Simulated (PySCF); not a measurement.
B3LYP has the VWN-RPA correlation part, as in Gaussian. 

**[Cd(OCH3)2] (charge 0, multiplicity 1)**

Calculation: PySCF with B3LYP-D3(BJ)/def2-TZVP // r2SCAN-D4/def2-SVP.

```
Quantity                                                     Value
-------------------------------------  ---------------------------
HOMO                                                      -6.97 eV
dipole moment                                               1.69 D
HOMO–LUMO gap                                              5.14 eV
LUMO                                                      -1.83 eV
charge on the central atom (Mulliken)                       0.86 e
total energy                                          -10834.90 eV
cost                                   very roughly 3 core-minutes
```

```xyz
11

Cd     0.4007     0.2402    -0.0065
O      0.4481     1.1332    -1.7574
C     -0.6856     1.7278    -2.3260
H     -1.5263     1.0224    -2.4980
H     -0.4051     2.1334    -3.3168
H     -1.0880     2.5794    -1.7372
O      0.5680    -0.8326     1.6325
C      0.3555    -0.2913     2.9069
H      1.0388     0.5471     3.1602
H      0.5374    -1.0853     3.6561
H     -0.6817     0.0700     3.0731
```
